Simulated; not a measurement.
**MoSeS (2H monolayer): converging the G0W0 gap**

Wanted: a G0W0 gap for MoSeS (2H monolayer) that is converged in bands and cutoff, or an estimate of the limit.

Calculated with an electronic-structure code; G0W0 on PBE, plane waves, PAW; PAW set soft_1.

## 1. The starting structure

The cell holds 3 atoms: 1 Mo, 1 S and 1 Se. Cell: a = 3.217 Å, b = 3.217 Å, c = 29.700 Å, α = 90.0°, β = 90.0°, γ = 120.0°. Vacuum lies along c.

The structure was relaxed with PBE-D3(BJ). The runs that relaxed it are not among those shown. The Coulomb interaction is cut off across the vacuum.

## 2. 158 empty bands, screening to 41 eV

Now the one-shot GW correction: screening in the RPA, then the self-energy of the levels asked for. This step takes PAW set soft_1 files.

Input file input.yaml:

```yaml
crystal:
  lattice:
    - [3.2169006515, 0.0, 0.0]
    - [-1.6084503257, 2.7859176856, 0.0]
    - [0.0, 0.0, 29.7]
  atoms:
    - { symbol: Mo, position: [0.3333333333, 0.6666666667, 0.5029554351] }
    - { symbol: S, position: [0.6666666667, 0.3333333333, 0.5545977538] }
    - { symbol: Se, position: [0.6666666667, 0.3333333333, 0.4454022462] }
  periodic: [true, true, false]
kpoints:
  mp_grid: { grid: [6, 6, 1] }
hamiltonian:
  xc: pbe
  pseudopotentials: { kind: paw, paw: { folder: soft_1 } }
scf:
  occupations: { method: fixed }
gw:
  n_empty_bands: 158
  ecut_chi: 41
  qp_bands: [v2, c2]
  qp_kpoints: band_edges
  screening: { model: contour_deformation }
```

On the command line:

```
dft run input.yaml --threads 4 --pin off --max-ram 17510MiB --backend cpu --events-out ev --progress --plain --runs-dir out
```

Numbers of over 12 decimals in the logs are rounded to 6 here.

The program printed:

```text
Engine: dft, aarch64-unknown-linux-gnu
Pseudopotentials: kind: paw
Pseudopotential: Mo, paw, valence charge 14, recommended cutoff 420 eV (normal), soft_1/Mo.paw
Pseudopotential: S, paw, valence charge 6, recommended cutoff 420 eV (normal), soft_1/S.paw
Pseudopotential: Se, paw, valence charge 16, recommended cutoff 420 eV (normal), soft_1/Se.paw
Functional definition: PBE
  parameter kappa = 0.804
  parameter beta = 0.066725
  exchange = pbe_x(kappa = kappa, mu = beta*pi^2/3)
  correlation = pbe_c(beta = beta)
Crystal: 3 atoms, lattice volume = 266.172 Å³
Basis set: ecut = 420 eV, 5283 PW (Γ)
Bands: 22, of which v1, the nominal top of the filled ones, is band 18 counted from 1 (17 counted from 0)
Symmetry: 6 space group operations
Space group: P3m1 (ITA 156), of the structure as read, at distance tolerance 6.4e-5 Å
k-points: 7 of 36 (time reversal used)
Non-local potential: Mo, projectors of the file, l = 0: 3, l = 1: 2, l = 2: 2, l = 3: 1
Non-local potential: S, projectors of the file, l = 0: 2, l = 1: 2, l = 2: 1
Non-local potential: Se, projectors of the file, l = 0: 2, l = 1: 2, l = 2: 3, l = 3: 1
PAW form: soft (Blöchl's): semilocal exchange-correlation on the pseudo side does not see the compensation charge
PAW one-centre angular grid: Mo, 590 points (default); XC on 64 Gauss nodes
PAW one-centre angular grid: S, 110 points (default); XC on 64 Gauss nodes
PAW one-centre angular grid: Se, 590 points (default); XC on 64 Gauss nodes
Initial density: superposition of atomic densities (neutral atoms: chi_scale 0, normalization atom)
Initial wavefunctions: pseudopotential atomic-orbital guess
Functional: x = pbe(κ = 0.804, μ = 0.219515), c = pbe(β = 0.066725)
SCF iter   1: F=—  HF=-11330.759917 eV  |F-HF|=—  |Δ(HF+E_count)|=         —  Δρ=3.63e-2  dr2=5.46e0  ethr=3.10e-3  ⟨swp⟩=7.3  Hψ=881  notcnv=0  defer=10
preconditioner: auto → Resta (q_TF=auto, 1.955 Å⁻¹)  ε∞=2.2  [insulator: Δε(μ)=1.670 eV  Ē_g=8.656 eV  n_scr=18 (ndim 8)  ℏωp=9.7 eV  f_vac=0.757  ε∞_Penn≈2.2  vacuum switching on, ρ_ref=5.4e-3 e/Å³]
SCF iter   2: F=—  HF=-11330.344264 eV  |F-HF|=—  |Δ(HF+E_count)|=   4.16e-1  Δρ=2.73e-2  dr2=6.45e0  ethr=3.10e-3  ⟨swp⟩=4.7  Hψ=493  notcnv=0  defer=11
SCF iter   3: F=—  HF=-11329.585727 eV  |F-HF|=—  |Δ(HF+E_count)|=   7.59e-1  Δρ=1.07e-2  dr2=3.06e-1  ethr=3.10e-3  ⟨swp⟩=5.3  Hψ=413  notcnv=0  defer=14
SCF iter   4: F=—  HF=-11329.527600 eV  |F-HF|=—  |Δ(HF+E_count)|=   5.81e-2  Δρ=2.57e-3  dr2=1.43e-2  ethr=8.51e-4  ⟨swp⟩=3.1  Hψ=304  notcnv=0  defer=14
SCF iter   5: F=—  HF=-11329.527894 eV  |F-HF|=—  |Δ(HF+E_count)|=   2.94e-4  Δρ=5.69e-4  dr2=9.95e-4  ethr=3.96e-5  ⟨swp⟩=3.1  Hψ=308  notcnv=0  defer=14
SCF iter   6: F=—  HF=-11329.528322 eV  |F-HF|=—  |Δ(HF+E_count)|=   4.28e-4  Δρ=3.85e-4  dr2=4.21e-3  ethr=2.76e-6  ⟨swp⟩=4.1  Hψ=369  notcnv=0  defer=14
SCF iter   7: F=—  HF=-11329.527991 eV  |F-HF|=—  |Δ(HF+E_count)|=   3.32e-4  Δρ=1.06e-4  dr2=9.67e-5  ethr=2.76e-6  ⟨swp⟩=3.1  Hψ=253  notcnv=0  defer=14
SCF iter   8: F=—  HF=-11329.527992 eV  |F-HF|=—  |Δ(HF+E_count)|=   1.05e-6  Δρ=2.89e-5  dr2=2.36e-6  ethr=2.69e-7  ⟨swp⟩=3.1  Hψ=319  notcnv=0  defer=14
SCF iter   9: F=—  HF=-11329.527992 eV  |F-HF|=—  |Δ(HF+E_count)|=   5.67e-7  Δρ=8.60e-6  dr2=1.95e-7  ethr=6.54e-9  ⟨swp⟩=3.7  Hψ=356  notcnv=0  defer=14
SCF iter  10: F=-11329.527992 eV  HF=-11329.527992 eV  |F-HF|=4.46e-9  |Δ(HF+E_count)|=   4.12e-8  Δρ=1.96e-6  dr2=6.28e-9  ethr=2.78e-10  ⟨swp⟩=12.6  Hψ=881  notcnv=0
SCF 1 converged in 10 iterations: F = -11329.527992 eV  dr2 = 6.28e-9
  greatest PAW one-centre occupation: 1.000 electrons in one spin orbital (limit 2), on the Se atom at site 2 (counted from 0), in its partial waves of l = 2
NSCF: frozen V_eff on 7 k-points
G₀W₀ screening: q 1/7
[... further progress lines ...]
SCF converged after 10 iterations
Free energy (F): -11329.527992 eV
Harris-Foulkes:  -11329.527992 eV  (|F-HF|=4.46e-9)
Internal energy: -11329.527992 eV  (E = F + TS)
E sigma→0 (E₀):  -11329.527992 eV
Fermi energy:    -5.615451 eV
--- Per-component energies (eV) ---
  E_band       = -1096.528770
  E_kinetic    = 639.400042
  E_local      = -81320.767723  (includes V_loc(G=0)·N_el)
  E_nonlocal   = -171.646904
  E_hartree    = 40253.520013
  E_xc         = -350.804421
  E_vxc        = -393.583536  (∫ρ·V_xc dr)
  E_paw        = -5950.172016  (= ΣΔE_a)
  E_vpaw       = -356.963546  (= ΣTr[D̂ρ^β])
  E_aug_tail   = -0.000322  (compensation charges beyond the density's cutoff)
  E_ewald      = 35570.943339
  E_smearing   = -0.000000  (= −TS)
  E_closure    = -0.000000  (closes the sum)
  Σ components = -11329.527992   (vs F -11329.527992, Δ=0.00e0)
--- Band table (eV; the first three rows and the last of 7) ---
  k-point 0: bands = [... 14 lower, -7.6116, -6.7561, -6.7561, -5.7054, -2.7296, -2.7296, -2.3945, -2.3945]
  k-point 1: bands = [... 14 lower, -7.8185, -7.1243, -6.7649, -5.9134, -3.4723, -2.9958, -2.9012, -2.1577]
  k-point 2: bands = [... 14 lower, -8.2767, -7.3524, -6.6462, -6.5475, -3.5278, -3.4188, -2.2969, -1.5441]
  k-point 6: bands = [... 14 lower, -9.0778, -8.5579, -7.7728, -5.6155, -3.9444, -2.8061, -2.2284, -0.8713]
--- G₀W₀: contour deformation, 6 samples at zero and on the imaginary axis and 2 off it, 36 q-points, 158 empty bands' worth ---
  eigenvalues of the whole cell's RPA ε∞ on this k-mesh (on a slab, of 1 + 4πα/V) = 1.1744, 4.2285, 4.2285; static W/v taken at q = 0 is 0.448765
  gw.qp_kpoints: band_edges: 7 of 7 stored k-points solved, in 1 pass; an edge of the gap read off the rows below is read off those points alone
    ik  band        ε_KS         Σx   Σc(E_QP)       V_xc       Z   E_QP_lin       E_QP  E_QP is
     0    17     -6.7561   -20.1654     1.6025   -18.8663  0.7223    -6.4551    -6.4527  root
     0    18     -5.7054   -18.4506     1.2142   -17.4489  0.7202    -5.4939    -5.4929  root
     0    19     -2.7296   -13.8135    -3.6618   -18.4787  0.7189    -1.6817    -1.7262  root
     0    20     -2.7296   -13.8135    -3.6618   -18.4787  0.7189    -1.6817    -1.7262  root
     1    17     -6.7649   -17.9735     2.1475   -15.7663  0.7292    -6.8248    -6.8246  root
     1    18     -5.9134   -18.9906     1.4274   -17.7936  0.7173    -5.6843    -5.6830  root
     1    19     -3.4723   -13.2490    -3.3958   -17.5339  0.7284    -2.5526    -2.5831  root
     1    20     -2.9958   -13.7177    -3.8054   -18.5266  0.7255    -1.9503    -1.9922  root
     2    17     -6.6462   -19.2695     2.0406   -17.3553  0.7225    -6.5203    -6.5198  root
     2    18     -6.5475   -18.6641     1.6339   -17.2039  0.7116    -6.3747    -6.3738  root
     2    19     -3.5278   -14.0344    -3.6756   -18.6637  0.7188    -2.5367    -2.5741  root
     2    20     -3.4188   -15.3523    -3.6335   -20.0341  0.7141    -2.3232    -2.3705  root
     3    17     -6.2967   -18.4974     2.0497   -16.4936  0.7319    -6.2509    -6.2508  root
     3    18     -6.2540   -17.9247     1.5566   -16.4447  0.7244    -6.1775    -6.1773  root
     3    19     -3.4319   -16.6114    -3.9963   -21.7680  0.7065    -2.2081    -2.2717  root
     3    20     -3.0350   -15.3989    -4.2132   -20.6595  0.6999    -1.9255    -1.9876  root
     4    17     -6.7894   -18.6136     2.2072   -16.4125  0.7230    -6.7832    -6.7832  root
     4    18     -6.2137   -19.3800     1.7003   -17.8972  0.7159    -5.9975    -5.9962  root
     4    19     -3.9021   -13.4784    -3.2919   -17.6606  0.7294    -2.9843    -3.0118  root
     4    20     -3.2462   -14.8108    -3.8422   -19.6840  0.7132    -2.1662    -2.2152  root
     5    17     -7.3686   -18.8743     2.6672   -16.1606  0.7080    -7.4152    -7.4151  root
     5    18     -6.0060   -19.0118     1.2676   -18.0025  0.7202    -5.7493    -5.7477  root
     5    19     -3.5406   -15.1536    -3.5653   -19.7278  0.7152    -2.4894    -2.5317  root
     5    20     -2.9579   -15.7572    -4.2630   -21.1092  0.7007    -1.8012    -1.8689  root
     6    17     -7.7728   -19.6994     2.8679   -16.8493  0.6903    -7.7550    -7.7550  root
     6    18     -5.6155   -19.1055     0.7873   -18.6626  0.7211    -5.2735    -5.2711  root
     6    19     -3.9444   -16.0166    -3.3731   -20.4611  0.7173    -2.8301    -2.8731  root
     6    20     -2.8061   -12.9659    -3.9571   -17.8889  0.7237    -1.8006    -1.8403  root
```

The job ended after 34 s (4 threads of Arm Neoverse V1, shared host; peak memory 1.3 GiB).

This step gave:

```
bands summed                                 : 176
plane waves in the screening matrix          : 169
q-points in the mesh                         : 36
G0W0 gap on the mesh                         : 2.259 eV
k of the valence top                         : 0.3333, 0.3333, 0
k of the conduction bottom                   : 0.1667, 0.1667, 0
starting gap on the mesh                     : 1.671 eV
Z at the valence top                         : 0.7211
Z at the conduction bottom                   : 0.7294
least direct G0W0 gap on the computed points : 2.398 eV
```

The gap on the mesh goes from 1.67 eV to 2.26 eV, a correction of +0.59 eV, though a band edge has moved to another state.

## 3. 392 empty bands, screening to 75 eV

Bands and screening cutoff are moved together, since each hides the error of the other.

Changes to input.yaml since step 2:

```diff
@@ -17,5 +17,6 @@
   occupations: { method: fixed }
+  convergence: { dr2_threshold: 1.0e-10 }
 gw:
-  n_empty_bands: 158
-  ecut_chi: 41
+  n_empty_bands: 392
+  ecut_chi: 75.0
   qp_bands: [v2, c2]
```

The program printed:

```text
[...]
Crystal: 3 atoms, lattice volume = 266.172 Å³
Basis set: ecut = 420 eV, 5283 PW (Γ)
Bands: 22, of which v1, the nominal top of the filled ones, is band 18 counted from 1 (17 counted from 0)
[... 1 set-up line left out ...]
[...]
k-points: 7 of 36 (time reversal used)
[...]
SCF iter   1: F=—  HF=-11330.759917 eV  |F-HF|=—  |Δ(HF+E_count)|=         —  Δρ=3.63e-2  dr2=5.46e0  ethr=3.10e-3  ⟨swp⟩=7.3  Hψ=881  notcnv=0  defer=10
[...]
SCF iter  12: F=-11329.527992 eV  HF=-11329.527992 eV  |F-HF|=4.55e-11  |Δ(HF+E_count)|=  8.19e-11  Δρ=1.10e-7  dr2=2.89e-11  ethr=1.00e-12  ⟨swp⟩=11.1  Hψ=1122  notcnv=0
SCF 1 converged in 12 iterations: F = -11329.527992 eV  dr2 = 2.89e-11
[...]
NSCF: frozen V_eff on 7 k-points
G₀W₀ screening: q 1/7
[... further progress lines ...]
SCF converged after 12 iterations
Free energy (F): -11329.527992 eV
[...]
Internal energy: -11329.527992 eV  (E = F + TS)
E sigma→0 (E₀):  -11329.527992 eV
Fermi energy:    -5.615303 eV
[...]
--- Band table (eV; the first three rows and the last of 7) ---
  k-point 0: bands = [... 14 lower, -7.6115, -6.7560, -6.7560, -5.7053, -2.7294, -2.7294, -2.3943, -2.3943]
  k-point 1: bands = [... 14 lower, -7.8184, -7.1242, -6.7648, -5.9133, -3.4721, -2.9956, -2.9011, -2.1575]
  k-point 2: bands = [... 14 lower, -8.2766, -7.3522, -6.6461, -6.5473, -3.5277, -3.4187, -2.2967, -1.5440]
  k-point 6: bands = [... 14 lower, -9.0776, -8.5578, -7.7727, -5.6153, -3.9442, -2.8060, -2.2283, -0.8712]
[...]
0    17     -6.7560   -20.1654     1.2726   -18.8663  0.7156    -6.7824    -6.7824  root
     0    18     -5.7053   -18.4505     0.9216   -17.4489  0.7134    -5.7855    -5.7852  root
     0    19     -2.7294   -13.8135    -3.9814   -18.4788  0.7113    -2.0277    -2.0456  root
     0    20     -2.7294   -13.8135    -3.9814   -18.4788  0.7113    -2.0277    -2.0456  root
     1    17     -6.7648   -17.9735     1.8587   -15.7663  0.7233    -7.1171    -7.1133  root
     1    18     -5.9133   -18.9906     1.1264   -17.7936  0.7103    -5.9839    -5.9837  root
     1    19     -3.4721   -13.2490    -3.6869   -17.5339  0.7221    -2.8620    -2.8741  root
     1    20     -2.9956   -13.7177    -4.1008   -18.5266  0.7187    -2.2694    -2.2875  root
[...]
6    17     -7.7727   -19.6994     2.5904   -16.8493  0.6829    -8.0350    -8.0323  root
     6    18     -5.6153   -19.1055     0.4756   -18.6626  0.7148    -5.5826    -5.5826  root
     6    19     -3.9442   -16.0166    -3.7037   -20.4611  0.7096    -3.1862    -3.2035  root
     6    20     -2.8060   -12.9659    -4.2333   -17.8889  0.7178    -2.0984    -2.1163  root
```

Wall time 3 min (4 threads); peak memory 3.4 GiB; 12 min of CPU time.

This step gave:

| Item | Value |
| --- | --- |
| bands summed | 410 |
| plane waves in the screening matrix | 377 |
| q-points in the mesh | 36 |
| G0W0 gap on the mesh | 2.287 eV |
| k of the valence top | 0.3333, 0.3333, 0 |
| k of the conduction bottom | 0.1667, 0.1667, 0 |
| starting gap on the mesh | 1.671 eV |
| Z at the valence top | 0.7148 |
| Z at the conduction bottom | 0.7232 |
| least direct G0W0 gap on the computed points | 2.379 eV |

Against the run with 6×6×1 mesh, 158 empty bands, screening to 41 eV, PAW set soft_1 files, the gap moves by +0.03 eV.

## 4. Convergence and cost

Times are wall times on 4 threads of Arm Neoverse V1, shared host, good to a factor of about two.

```tsv
mesh	files	frequency	bands summed	cutoff (eV)	start (eV)	G0W0 (eV)	time	host memory (GiB)
6×6×1	PAW set soft_1	contour deformation	176	41	1.671	2.259	34 s	1.3
6×6×1	PAW set soft_1	contour deformation	410	75	1.671	2.287	3 min	3.4
```

The parts of the quasiparticle energy at the two band edges (eV; QP = start + Σx + Σc − Vxc):

```tsv
run	edge	start	Σx	Σc	Vxc	Z	QP
176 bands	valence top	-5.62	-19.11	0.79	-18.66	0.72	-5.27
176 bands	conduction bottom	-3.90	-13.48	-3.29	-17.66	0.73	-3.01
410 bands	valence top	-5.62	-19.11	0.48	-18.66	0.71	-5.58
410 bands	conduction bottom	-3.90	-13.48	-3.58	-17.66	0.72	-3.30
```

 Where G0W0 reorders the edges (176 bands and 410 bands), the two states listed lie further apart at the start than the starting gap.

## 5. What came out

| Quantity | Value |
| --- | --- |
| 176 bands, 41 eV | 2.259 eV |
| 410 bands, 75 eV | 2.287 eV |
| estimated limit in bands and cutoff | 2.31 eV |
| mesh and start | 6×6×1, PBE |

What this shows: A line in one over the bands through the two rungs gives 2.31 eV, +0.02 eV from the top rung; with two points alone it is an unchecked estimate. The rungs stand 0.05 eV (176 bands) and 0.02 eV (410 bands) from it. From 176 to 410 bands the gap moves by +0.03 eV while the time grows 5.3-fold. Σc changes by −0.31 eV at the valence top and −0.28 eV at the conduction bottom, so the levels themselves move more than the gap between them. The mesh in the plane is coarse for a sheet; gap and any exciton binding can still move on denser ones. The many-body steps are scalar-relativistic: spin-orbit coupling is not in them.

[Paths, hosts, dates, memory and timing lines, banners, echoed tables and standing remarks are left out of the program output.]

[Logs are printed without paths, hosts, clocks, repeated set-up lines and the standing remarks that a program may print on its own settings, such as how far it seeks lower states.]

[Runs of the session that timed out or met a known fault of the program may be left out.]

[Cells called generated may have been cut or substituted from an entry of the Crystallography Open Database or the Materials Project.]

[Hosts, paths, dates, database ids (printed as entryN), source tags and the programs' standing remarks are cut or masked in the printed files.]
